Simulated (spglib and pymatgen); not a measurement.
**Cs5Hg19: a form to analyse**

Space group I4/m (No. 87); a = b = 12.080 Å, c = 11.141 Å, α = β = γ = 90.00°

```tsv
atom	site	symmetry	x	y	z
Cs	8h	m..	0.3223	0.1169	0.0000
Cs	2b	4/m..	0.0000	0.0000	0.5000
Hg	16i	1	0.2012	0.3857	0.1383
Hg	4d	-4..	0.0000	0.5000	0.2500
Hg	16i	1	0.0803	0.1715	0.2230
Hg	2a	4/m..	0.0000	0.0000	0.0000
```

List the strongest reflections for neutron radiation (λ = 1.5401 Å).

Simulated powder pattern, neutron, λ = 1.5401 Å (kinematic, ideal powder, no thermal factors, coherent scattering alone; the 30 strongest lines at most, above 1 %, up to 2θ = 90°):

```csv
2θ (°),d (Å),I/Imax (%),hkl
15.89,5.570,33,(002)
18.23,4.861,30,(121)+(211)
28.30,3.150,87,(312)+(132)
29.15,3.060,61,(123)+(213)
33.13,2.701,100,(240)+(420)
35.45,2.529,14,(204)
36.07,2.488,18,(323)+(233)
36.94,2.430,28,(242)+(422)
37.94,2.369,14,(510)+(150)
38.07,2.361,13,(501)+(431)
40.02,2.250,55,(314)+(134)
41.37,2.180,16,(512)+(152)
44.70,2.025,30,(503)+(433)
47.55,1.910,39,(620)+(260)
54.92,1.670,36,(316)+(136)
56.26,1.633,22,(552)+(172)
56.75,1.620,16,(363)+(633)
58.53,1.575,21,(264)+(624)
63.85,1.456,32,(554)+(174)
67.31,1.389,21,(743)+(813)
68.88,1.362,16,(572)+(752)
69.52,1.351,18,(480)+(840)
70.52,1.334,13,(190)+(910)
70.82,1.329,21,(437)+(507)
72.82,1.297,19,(192)+(912)
72.88,1.296,20,(824)
75.54,1.257,29,(556)+(176)
76.94,1.238,21,(248)+(428)
79.21,1.208,18,(860)+(10 0 0)
86.37,1.125,16,(628)
```

Coordinates from mp-542239 of the Materials Project (computed, not measured). Analysis: spglib and pymatgen, 0.01 Å.
